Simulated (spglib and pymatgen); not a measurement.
**Ho(FeGe)₆: a form to analyse**

```yaml
crystal:
  lattice:
    - [4.06420, -8.84475, 0.00000]
    - [4.06420, 8.84475, 0.00000]
    - [0.00000, 0.00000, 5.10984]
  atoms:
    - { symbol: Ho, position: [0.87370, 0.12630, 0.75000] }
    - { symbol: Ho, position: [0.12630, 0.87370, 0.25000] }
    - { symbol: Fe, position: [0.50000, 0.00000, 0.00000] }
    - { symbol: Fe, position: [0.50000, 0.00000, 0.50000] }
    - { symbol: Fe, position: [0.00000, 0.50000, 0.00000] }
    - { symbol: Fe, position: [0.00000, 0.50000, 0.50000] }
    - { symbol: Fe, position: [0.75030, 0.75030, 0.00000] }
    - { symbol: Fe, position: [0.24970, 0.24970, 0.00000] }
    - { symbol: Fe, position: [0.24970, 0.24970, 0.50000] }
    - { symbol: Fe, position: [0.75030, 0.75030, 0.50000] }
    - { symbol: Fe, position: [0.62450, 0.87450, 0.25000] }
    - { symbol: Fe, position: [0.37550, 0.12550, 0.75000] }
    - { symbol: Fe, position: [0.87450, 0.62450, 0.75000] }
    - { symbol: Fe, position: [0.12550, 0.37550, 0.25000] }
    - { symbol: Ge, position: [0.95770, 0.04230, 0.25000] }
    - { symbol: Ge, position: [0.04230, 0.95770, 0.75000] }
    - { symbol: Ge, position: [0.45850, 0.54150, 0.25000] }
    - { symbol: Ge, position: [0.54150, 0.45850, 0.75000] }
    - { symbol: Ge, position: [0.78930, 0.21070, 0.25000] }
    - { symbol: Ge, position: [0.21070, 0.78930, 0.75000] }
    - { symbol: Ge, position: [0.29470, 0.70530, 0.25000] }
    - { symbol: Ge, position: [0.70530, 0.29470, 0.75000] }
    - { symbol: Ge, position: [0.52910, 0.77810, 0.75000] }
    - { symbol: Ge, position: [0.47090, 0.22190, 0.25000] }
    - { symbol: Ge, position: [0.77810, 0.52910, 0.25000] }
    - { symbol: Ge, position: [0.22190, 0.47090, 0.75000] }
```

Write the same structure as an XYZ file.


```xyz
26
Lattice="4.0642 -8.8447 0.0000 4.0642 8.8447 0.0000 0.0000 0.0000 5.1098" Properties=species:S:1:pos:R:3 pbc="T T T"
Ho     4.0642    -6.6106     3.8324
Ho     4.0642     6.6106     1.2775
Fe     2.0321    -4.4224     0.0000
Fe     2.0321    -4.4224     2.5549
Fe     2.0321     4.4224     0.0000
Fe     2.0321     4.4224     2.5549
Fe     6.0987     0.0000     0.0000
Fe     2.0297     0.0000     0.0000
Fe     2.0297     0.0000     2.5549
Fe     6.0987     0.0000     2.5549
Fe     6.0922     2.2112     1.2775
Fe     2.0362    -2.2112     3.8324
Fe     6.0922    -2.2112     3.8324
Fe     2.0362     2.2112     1.2775
Ge     4.0642    -8.0965     1.2775
Ge     4.0642     8.0965     3.8324
Ge     4.0642     0.7341     1.2775
Ge     4.0642    -0.7341     3.8324
Ge     4.0642    -5.1176     1.2775
Ge     4.0642     5.1176     3.8324
Ge     4.0642     3.6317     1.2775
Ge     4.0642    -3.6317     3.8324
Ge     5.3127     2.2023     3.8324
Ge     2.8157    -2.2023     1.2775
Ge     5.3127    -2.2023     1.2775
Ge     2.8157     2.2023     3.8324
```

Coordinates from mp-1193628 of the Materials Project (computed, not measured). Worked out with spglib and pymatgen to 0.01 Å.
